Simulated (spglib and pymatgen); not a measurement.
**VPbClO3 in Pnma**

Space group Pnma (No. 62); a = 10.5704 Å, b = 5.3593 Å, c = 7.3125 Å, α = β = γ = 90.00°

| atom | site | symmetry | x | y | z |
|---|---|---|---|---|---|
| V | 4c | .m. | 0.4720 | 0.2500 | 0.0670 |
| Pb | 4c | .m. | 0.1576 | 0.7500 | 0.1107 |
| Cl | 4c | .m. | 0.1052 | 0.2500 | 0.9495 |
| O | 8d | 1 | 0.0850 | 0.5080 | 0.3872 |
| O | 4c | .m. | 0.3650 | 0.2500 | 0.2303 |

**Question.** Expand the sites to the full conventional cell.

**Answer.** 24 atoms, in fractional coordinates:

```
atom       x       y       z
----  ------  ------  ------
V     0.0280  0.7500  0.5670
V     0.4720  0.2500  0.0670
V     0.5280  0.7500  0.9330
V     0.9720  0.2500  0.4330
Pb    0.1576  0.7500  0.1107
Pb    0.3424  0.2500  0.6107
Pb    0.6576  0.7500  0.3893
Pb    0.8424  0.2500  0.8893
Cl    0.1052  0.2500  0.9495
Cl    0.3948  0.7500  0.4495
Cl    0.6052  0.2500  0.5505
Cl    0.8948  0.7500  0.0505
O     0.0850  0.5080  0.3872
O     0.0850  0.9920  0.3872
O     0.4150  0.0080  0.8872
O     0.4150  0.4920  0.8872
O     0.5850  0.5080  0.1128
O     0.5850  0.9920  0.1128
O     0.9150  0.0080  0.6128
O     0.9150  0.4920  0.6128
O     0.1350  0.7500  0.7303
O     0.3650  0.2500  0.2303
O     0.6350  0.7500  0.7697
O     0.8650  0.2500  0.2697
```

Coordinates from mp-554803 of the Materials Project (computed, not measured). Analysis: spglib and pymatgen, 0.01 Å.
